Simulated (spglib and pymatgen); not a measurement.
ZnP2: one structure

Space group P4₁2₁2 (No. 92); a = 5.034 Å, b = 5.034 Å, c = 18.368 Å, α = 90.00°, β = 90.00°, γ = 90.00°

```
atom  site  symmetry       x       y       z
----  ----  --------  ------  ------  ------
Zn      8b         1  0.3631  0.1551  0.3009
P       8b         1  0.1804  0.3024  0.1910
P       8b         1  0.4910  0.4811  0.1260
```

**Question.** Which reflections appear in the electron diffraction pattern down [110]?

**Answer.** one of each Friedel pair, out to 0.44 1/Å (kinematic intensities, thin crystal, no double diffraction; above 0.5 % of the strongest):

```json
[
 {"hkl": "004", "g (1/Å)": "0.218", "d (Å)": "4.592", "I (%)": "34"},
 {"hkl": "1 -1 0", "g (1/Å)": "0.281", "d (Å)": "3.560", "I (%)": "14"},
 {"hkl": "1 -1 1", "g (1/Å)": "0.286", "d (Å)": "3.495", "I (%)": "4.3"},
 {"hkl": "1 -1 -1", "g (1/Å)": "0.286", "d (Å)": "3.495", "I (%)": "4.3"},
 {"hkl": "1 -1 2", "g (1/Å)": "0.301", "d (Å)": "3.319", "I (%)": "100"},
 {"hkl": "1 -1 -2", "g (1/Å)": "0.301", "d (Å)": "3.319", "I (%)": "100"},
 {"hkl": "1 -1 3", "g (1/Å)": "0.325", "d (Å)": "3.077", "I (%)": "2.1"},
 {"hkl": "1 -1 -3", "g (1/Å)": "0.325", "d (Å)": "3.077", "I (%)": "2.1"},
 {"hkl": "1 -1 4", "g (1/Å)": "0.355", "d (Å)": "2.813", "I (%)": "67"},
 {"hkl": "1 -1 -4", "g (1/Å)": "0.355", "d (Å)": "2.813", "I (%)": "67"},
 {"hkl": "1 -1 5", "g (1/Å)": "0.391", "d (Å)": "2.556", "I (%)": "0.7"},
 {"hkl": "1 -1 -5", "g (1/Å)": "0.391", "d (Å)": "2.556", "I (%)": "0.7"},
 {"hkl": "1 -1 6", "g (1/Å)": "0.431", "d (Å)": "2.321", "I (%)": "22"},
 {"hkl": "1 -1 -6", "g (1/Å)": "0.431", "d (Å)": "2.321", "I (%)": "22"},
 {"hkl": "008", "g (1/Å)": "0.436", "d (Å)": "2.296", "I (%)": "37"}
]
```

Structure: Materials Project mp-2782, relaxed with DFT. Worked out with spglib and pymatgen to 0.01 Å.
